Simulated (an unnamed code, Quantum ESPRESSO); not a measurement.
# Band offsets of the CuCl/Si(110) superlattice, 5 + 5 layers, a = 5.336 Å, part 4 of 8

Aim: valence and conduction offsets of the CuCl/Si(110) superlattice, 5 + 5 layers, a = 5.336 Å from the line-up of mean potentials.

Quantum ESPRESSO 7.5; plane-wave DFT, LDA, GBRV ultrasoft pseudopotentials; cross-check by the unnamed code with PAW datasets.

So far. Step 3 (Ground state of bulk CuCl): The run needed 14 iterations to bring the estimated error under 1e-07 Ry.

## Step 7: Self-consistent run of bulk Si

System of this step: Si, diamond at a = 5.336 Å. It takes space group Fd-3m (No. 227, cubic). The conventional cell has a = 5.336 Å, b = 5.336 Å, c = 5.336 Å, α = 90.00°, β = 90.00°, γ = 90.00°. Si has 4 Si at 2.31 Å nearest.

The input, b.in:

```
&control
  prefix = 'b'
  outdir = './out'
  pseudo_dir = './pseudo'
  calculation = 'scf'
  tprnfor = .true.
/
&system
  ibrav = 0
  nat = 4
  ntyp = 1
  ecutwfc = 40
  ecutrho = 200
  occupations = 'smearing'
  smearing = 'fd'
  degauss = 0.002
/
&electrons
  conv_thr = 1e-07
  mixing_beta = 0.5
  electron_maxstep = 120
/
ATOMIC_SPECIES
  Si  28.0850  si_lda_v1.uspp.F.UPF
CELL_PARAMETERS angstrom
  5.33600000000000 0.00000000000000 0.00000000000000
  0.00000000000000 3.77312178441142 0.00000000000000
  0.00000000000000 0.00000000000000 3.77312178441142
ATOMIC_POSITIONS crystal
  Si  0.000000000000 0.000000000000 0.000000000000
  Si  0.250000000000 0.500000000000 0.000000000000
  Si  0.500000000000 0.500000000000 0.500000000000
  Si  0.750000000000 0.000000000000 0.500000000000
K_POINTS automatic
  6 8 8 0 0 0
```

Command:

```
$ OMP_NUM_THREADS=1 mpirun -n 4 pw.x -nk 4 -in b.in > b.out
```

Output:

```text
[banner, memory and clock lines left out]
Program PWSCF v.7.5 starts

          URL

     Found identity + ( -0.5000 -0.5000 -0.5000) symmetry
     This is a supercell, fractional translations are disabled
     Message from routine setup:
     using ibrav=0 with symmetry is DISCOURAGED, use correct ibrav instead

     G-vector sticks info

     bravais-lattice index     =            0
     lattice parameter (alat)  =      10.0836  a.u.
     unit-cell volume          =     512.6419 (a.u.)^3
     number of atoms/cell      =            4
     number of atomic types    =            1
     number of electrons       =        16.00
     number of Kohn-Sham states=           12
     kinetic-energy cutoff     =      40.0000  Ry
     charge density cutoff     =     200.0000  Ry
     scf convergence threshold =      1.0E-07
     mixing beta               =       0.5000
     number of iterations used =            8  plain     mixing
     Exchange-correlation= SLA  PZ   NOGX NOGC
                           (   1   1   0   0   0   0   0)

     celldm(1)=  10.083579  celldm(2)=   0.000000  celldm(3)=   0.000000
     celldm(4)=   0.000000  celldm(5)=   0.000000  celldm(6)=   0.000000

     crystal axes: (cart. coord. in units of alat)
               a(1) = (   1.000000   0.000000   0.000000 )
               a(2) = (   0.000000   0.707107   0.000000 )
               a(3) = (   0.000000   0.000000   0.707107 )

     reciprocal axes: (cart. coord. in units 2 pi/alat)
               b(1) = (  1.000000  0.000000  0.000000 )
               b(2) = (  0.000000  1.414214  0.000000 )
               b(3) = (  0.000000  0.000000  1.414214 )

     PseudoPot. # 1 for Si read from file:
     ./pseudo/si_lda_v1.uspp.F.UPF
     Pseudo is Ultrasoft + core correction, Zval =  4.0
     Generated by new atomic code, or converted to UPF format
     Using radial grid of  899 points,  6 beta functions with:
                l(1) =   0
                l(2) =   0
                l(3) =   1
                l(4) =   1
                l(5) =   2
                l(6) =   2
     Q(r) pseudized with  8 coefficients,  rinner =    0.900   0.900   0.900
                                                       0.900   0.900

     atomic species   valence    mass     pseudopotential
     Si                4.00    28.08500     Si( 1.00)

      8 Sym. Ops. (no inversion) found

   Cartesian axes

     site n.     atom                  positions (alat units)
         1        Si     tau(   1) = (   0.0000000   0.0000000   0.0000000  )
         2        Si     tau(   2) = (   0.2500000   0.3535534   0.0000000  )
         3        Si     tau(   3) = (   0.5000000   0.3535534   0.3535534  )
         4        Si     tau(   4) = (   0.7500000   0.0000000   0.3535534  )

     number of k points=    60  Fermi-Dirac smearing, width (Ry)=  0.0020
                       cart. coord. in units 2pi/alat
        k(    1) = (   0.0000000   0.0000000   0.0000000), wk =   0.0052083
        k(    2) = (   0.0000000   0.0000000   0.1767767), wk =   0.0208333
        k(    3) = (   0.0000000   0.0000000   0.3535534), wk =   0.0208333
        k(    4) = (   0.0000000   0.0000000   0.5303301), wk =   0.0208333
        k(    5) = (   0.0000000   0.0000000  -0.7071068), wk =   0.0104167
        k(    6) = (   0.0000000   0.1767767   0.1767767), wk =   0.0208333
        k(    7) = (   0.0000000   0.1767767   0.3535534), wk =   0.0416667
        k(    8) = (   0.0000000   0.1767767   0.5303301), wk =   0.0416667
        k(    9) = (   0.0000000   0.1767767  -0.7071068), wk =   0.0208333
        k(   10) = (   0.0000000   0.3535534   0.3535534), wk =   0.0208333
        k(   11) = (   0.0000000   0.3535534   0.5303301), wk =   0.0416667
        k(   12) = (   0.0000000   0.3535534  -0.7071068), wk =   0.0208333
        k(   13) = (   0.0000000   0.5303301   0.5303301), wk =   0.0208333
        k(   14) = (   0.0000000   0.5303301  -0.7071068), wk =   0.0208333
        k(   15) = (   0.0000000  -0.7071068  -0.7071068), wk =   0.0052083
        k(   16) = (   0.1666667   0.0000000   0.0000000), wk =   0.0104167
        k(   17) = (   0.1666667   0.0000000   0.1767767), wk =   0.0416667
        k(   18) = (   0.1666667   0.0000000   0.3535534), wk =   0.0416667
        k(   19) = (   0.1666667   0.0000000   0.5303301), wk =   0.0416667
        k(   20) = (   0.1666667   0.0000000  -0.7071068), wk =   0.0208333
        k(   21) = (   0.1666667   0.1767767   0.1767767), wk =   0.0416667
        k(   22) = (   0.1666667   0.1767767   0.3535534), wk =   0.0833333
        k(   23) = (   0.1666667   0.1767767   0.5303301), wk =   0.0833333
        k(   24) = (   0.1666667   0.1767767  -0.7071068), wk =   0.0416667
        k(   25) = (   0.1666667   0.3535534   0.3535534), wk =   0.0416667
        k(   26) = (   0.1666667   0.3535534   0.5303301), wk =   0.0833333
        k(   27) = (   0.1666667   0.3535534  -0.7071068), wk =   0.0416667
        k(   28) = (   0.1666667   0.5303301   0.5303301), wk =   0.0416667
        k(   29) = (   0.1666667   0.5303301  -0.7071068), wk =   0.0416667
        k(   30) = (   0.1666667  -0.7071068  -0.7071068), wk =   0.0104167
        k(   31) = (   0.3333333   0.0000000   0.0000000), wk =   0.0104167
        k(   32) = (   0.3333333   0.0000000   0.1767767), wk =   0.0416667
        k(   33) = (   0.3333333   0.0000000   0.3535534), wk =   0.0416667
        k(   34) = (   0.3333333   0.0000000   0.5303301), wk =   0.0416667
        k(   35) = (   0.3333333   0.0000000  -0.7071068), wk =   0.0208333
        k(   36) = (   0.3333333   0.1767767   0.1767767), wk =   0.0416667
        k(   37) = (   0.3333333   0.1767767   0.3535534), wk =   0.0833333
        k(   38) = (   0.3333333   0.1767767   0.5303301), wk =   0.0833333
        k(   39) = (   0.3333333   0.1767767  -0.7071068), wk =   0.0416667
        k(   40) = (   0.3333333   0.3535534   0.3535534), wk =   0.0416667
        k(   41) = (   0.3333333   0.3535534   0.5303301), wk =   0.0833333
        k(   42) = (   0.3333333   0.3535534  -0.7071068), wk =   0.0416667
        k(   43) = (   0.3333333   0.5303301   0.5303301), wk =   0.0416667
        k(   44) = (   0.3333333   0.5303301  -0.7071068), wk =   0.0416667
        k(   45) = (   0.3333333  -0.7071068  -0.7071068), wk =   0.0104167
        k(   46) = (  -0.5000000   0.0000000   0.0000000), wk =   0.0052083
        k(   47) = (  -0.5000000   0.0000000   0.1767767), wk =   0.0208333
        k(   48) = (  -0.5000000   0.0000000   0.3535534), wk =   0.0208333
        k(   49) = (  -0.5000000   0.0000000   0.5303301), wk =   0.0208333
[...]
8.8222   8.9151  10.2435  11.0141

          k = 0.1667 0.1768 0.5303 (  2190 PWs)   bands (ev):

    -4.2617  -2.5821  -0.3433   1.5866   2.5476   4.0271   4.3175   4.9673
     8.7666   9.4796  10.1442  10.5549

          k = 0.1667 0.1768-0.7071 (  2184 PWs)   bands (ev):

    -3.4031  -3.4031   0.3942   0.3942   3.2881   3.2881   4.5771   4.5771
     9.1942   9.1942  10.1385  10.1386

          k = 0.1667 0.3536 0.3536 (  2195 PWs)   bands (ev):

    -4.5144  -2.0598  -0.4846   2.0897   2.6075   3.2954   4.1001   4.8627
     8.2729   9.8270  10.0270  11.0269

          k = 0.1667 0.3536 0.5303 (  2186 PWs)   bands (ev):

    -3.8404  -2.1672  -0.5031   1.4243   2.2087   3.6514   3.6735   4.2821
     7.9308   8.6320   9.6284  11.1536

          k = 0.1667 0.3536-0.7071 (  2190 PWs)   bands (ev):

    -2.9774  -2.9774   0.2644   0.2644   2.8554   2.8554   4.0544   4.0544
     7.9314   7.9314  10.1829  10.1829

          k = 0.1667 0.5303 0.5303 (  2185 PWs)   bands (ev):

    -3.1613  -1.6493  -1.0091   0.6395   2.2047   3.3865   3.7102   3.7792
     7.6062   7.7124   8.4805   9.8276

          k = 0.1667 0.5303-0.7071 (  2202 PWs)   bands (ev):

    -2.2878  -2.2878  -0.4018  -0.4018   2.7641   2.7641   3.7665   3.7665
     7.3753   7.3753   8.7536   8.7536

          k = 0.1667-0.7071-0.7071 (  2192 PWs)   bands (ev):

    -1.3819  -1.3819  -1.3819  -1.3818   3.2311   3.2311   3.2311   3.2311
     7.7358   7.7358   7.7358   7.7358

          k = 0.3333 0.0000 0.0000 (  2172 PWs)   bands (ev):

    -5.2562  -3.7705   1.5010   4.0278   4.0278   4.5549   5.3058   5.3058
     7.1309   8.1866   8.3881  10.9547

          k = 0.3333 0.0000 0.1768 (  2188 PWs)   bands (ev):

    -5.1184  -3.6542   1.2453   3.5520   3.5581   4.1323   5.3629   5.5452
     7.6724   8.8150   9.1277  10.1229

          k = 0.3333 0.0000 0.3536 (  2185 PWs)   bands (ev):

    -4.7150  -3.3474   0.3725   2.0185   3.4046   4.4296   5.4850   5.6670
     8.1962   8.7370   9.9018  10.3459

          k = 0.3333 0.0000 0.5303 (  2189 PWs)   bands (ev):

    -4.0875  -3.0802  -0.4759   0.6189   3.8657   4.8600   5.3611   5.5164
     8.3851   8.6795   9.9620  10.0510

          k = 0.3333 0.0000-0.7071 (  2204 PWs)   bands (ev):

    -3.3858  -3.3857  -0.3705  -0.3705   4.6149   4.6149   5.2886   5.2887
     8.7181   8.7181   9.8896   9.8908

          k = 0.3333 0.1768 0.1768 (  2173 PWs)   bands (ev):

    -4.9806  -3.5366   1.1003   3.1716   3.2996   4.0571   4.4186   6.0275
     8.5495   9.4912   9.5134   9.8812

          k = 0.3333 0.1768 0.3536 (  2185 PWs)   bands (ev):

    -4.5765  -3.2240   0.3970   2.0501   2.9144   4.2857   4.3318   5.8172
     9.2788   9.3675  10.0426  10.3250

          k = 0.3333 0.1768 0.5303 (  2198 PWs)   bands (ev):

    -3.9476  -2.9440  -0.4127   0.6846   3.3347   4.5443   4.6333   5.1450
     8.9428   9.2454   9.8076   9.8963

          k = 0.3333 0.1768-0.7071 (  2204 PWs)   bands (ev):

    -3.2433  -3.2433  -0.3028  -0.3028   4.0718   4.0718   4.8604   4.8604
     8.7353   8.7353  10.1827  10.1828

          k = 0.3333 0.3536 0.3536 (  2186 PWs)   bands (ev):

    -4.1702  -2.8888   0.2259   1.7985   2.1593   3.2801   4.3771   5.2366
     9.0230   9.7656   9.9698  11.2346

          k = 0.3333 0.3536 0.5303 (  2196 PWs)   bands (ev):

    -3.5358  -2.5530  -0.3414   0.7540   2.2766   3.2114   4.4713   4.4721
     8.2236   9.0227  10.5288  11.1949

          k = 0.3333 0.3536-0.7071 (  2198 PWs)   bands (ev):

    -2.8222  -2.8221  -0.2038  -0.2038   2.8755   2.8755   4.3230   4.3230
     8.2702   8.2702  11.3735  11.3735

          k = 0.3333 0.5303 0.5303 (  2200 PWs)   bands (ev):

    -2.8868  -2.0346  -0.6056   0.3306   1.8948   2.6366   3.6361   4.0711
     7.9450   9.2501   9.8359  11.4249

          k = 0.3333 0.5303-0.7071 (  2190 PWs)   bands (ev):

    -2.1460  -2.1460  -0.4822  -0.4822   2.3117   2.3117   3.5075   3.5075
     8.4672   8.4672  10.3850  10.3850

          k = 0.3333-0.7071-0.7071 (  2196 PWs)   bands (ev):

    -1.2861  -1.2861  -1.2861  -1.2861   2.6934   2.6934   2.6934   2.6934
     9.2323   9.2323   9.2323   9.2323

          k =-0.5000 0.0000 0.0000 (  2188 PWs)   bands (ev):

    -4.6309  -4.6308   3.0449   3.0449   4.5776   4.5776   4.5776   4.5776
     7.5683   7.5683   9.5949   9.5949

          k =-0.5000 0.0000 0.1768 (  2176 PWs)   bands (ev):

    -4.5007  -4.5007   2.4436   2.4436   4.4619   4.4619   4.6660   4.6660
     8.1977   8.1977  10.1631  10.1631

          k =-0.5000 0.0000 0.3536 (  2188 PWs)   bands (ev):

    -4.1287  -4.1287   1.1241   1.1241   4.6634   4.6634   4.9034   4.9034
     8.7783   8.7783  10.2742  10.2742

          k =-0.5000 0.0000 0.5303 (  2190 PWs)   bands (ev):

    -3.6073  -3.6073  -0.1094  -0.1094   5.0783   5.0783   5.1884   5.1884
     8.5737   8.5737   9.7618   9.7618

          k =-0.5000 0.0000-0.7071 (  2208 PWs)   bands (ev):

    -3.2895  -3.2894  -0.6786  -0.6786   5.3269   5.3269   5.3270   5.3270
     8.1831   8.1831   9.8464   9.8465

          k =-0.5000 0.1768 0.1768 (  2180 PWs)   bands (ev):

    -4.3700  -4.3700   2.2161   2.2161   3.6901   3.6901   5.0729   5.0729
     8.9648   8.9648  10.5323  10.5325

          k =-0.5000 0.1768 0.3536 (  2192 PWs)   bands (ev):

    -3.9963  -3.9963   1.1642   1.1642   3.5786   3.5786   5.2791   5.2791
     9.5397   9.5397   9.8858   9.8858

          k =-0.5000 0.1768 0.5303 (  2190 PWs)   bands (ev):

    -3.4705  -3.4705  -0.0305  -0.0305   3.9963   3.9963   5.2518   5.2518
     8.9580   8.9580  10.1721  10.1721

          k =-0.5000 0.1768-0.7071 (  2200 PWs)   bands (ev):

    -3.1477  -3.1476  -0.5975  -0.5975   4.3521   4.3521   5.0497   5.0497
     8.9340   8.9340   9.6496   9.6497

          k =-0.5000 0.3536 0.3536 (  2194 PWs)   bands (ev):

    -3.6159  -3.6158   0.9782   0.9782   2.5858   2.5858   5.1825   5.1825
     8.9671   8.9671  11.4214  11.4216

          k =-0.5000 0.3536 0.5303 (  2192 PWs)   bands (ev):

    -3.0729  -3.0729   0.1056   0.1056   2.6659   2.6659   4.6800   4.6800
     8.9737   8.9737  10.6822  10.6822

          k =-0.5000 0.3536-0.7071 (  2216 PWs)   bands (ev):

    -2.7292  -2.7291  -0.4341  -0.4341   2.9500   2.9501   4.2848   4.2848
     9.5936   9.5936   9.6678   9.6679

          k =-0.5000 0.5303 0.5303 (  2200 PWs)   bands (ev):

    -2.4810  -2.4810  -0.1301  -0.1301   2.0742   2.0742   3.8294   3.8294
     9.3661   9.3661  11.1165  11.1165

          k =-0.5000 0.5303-0.7071 (  2184 PWs)   bands (ev):

    -2.0618  -2.0617  -0.5463  -0.5463   2.1901   2.1901   3.3067   3.3067
    10.0146  10.0146  10.4159  10.4159

          k =-0.5000-0.7071-0.7071 (  2168 PWs)   bands (ev):

    -1.2338  -1.2338  -1.2338  -1.2338   2.4642   2.4642   2.4642   2.4642
    10.7579  10.7579  10.7579  10.7579

     the Fermi energy is     6.7644 ev

!    total energy              =     -38.51872327 Ry
     estimated scf accuracy    <          3.4E-09 Ry
     smearing contrib. (-TS)   =      -0.00000047 Ry
     internal energy E=F+TS    =     -38.51872281 Ry

     The total energy is F=E-TS. E is the sum of the following terms:
     one-electron contribution =      10.90480079 Ry
     hartree contribution      =       2.13883587 Ry
     xc contribution           =     -17.37260516 Ry
     ewald contribution        =     -34.18975431 Ry

     convergence has been achieved in   7 iterations

     Forces acting on atoms (cartesian axes, Ry/au):

     atom    1 type  1   force =     0.00000000    0.00000000    0.00000000
     atom    2 type  1   force =     0.00000369    0.00000000    0.00000000
     atom    3 type  1   force =     0.00000000    0.00000000    0.00000000
     atom    4 type  1   force =    -0.00000369    0.00000000    0.00000000

     Total force =     0.000005     Total SCF correction =     0.000005
     SCF correction compared to forces is large: reduce conv_thr to get better values

     XML data file, charge density, pseudopotentials, collected wavefunctions

```

This step gave:

- free energy: -524.0739 eV
- Fermi energy: 6.764 eV

(Part 4 of 8 ends here.)

[Logs are printed without paths, hosts, clocks, repeated set-up lines and the standing remarks that a program may print on its own settings, such as how far it seeks lower states.]

[Hosts, paths, dates, database ids (printed as entryN), source tags and the programs' standing remarks are cut or masked in the printed files.]

[Maps of the electrostatic potential energy from the unnamed code leave out the sawtooth potential of an applied field or a dipole correction, so their vacuum need not be flat; planar profiles and work functions include it.]
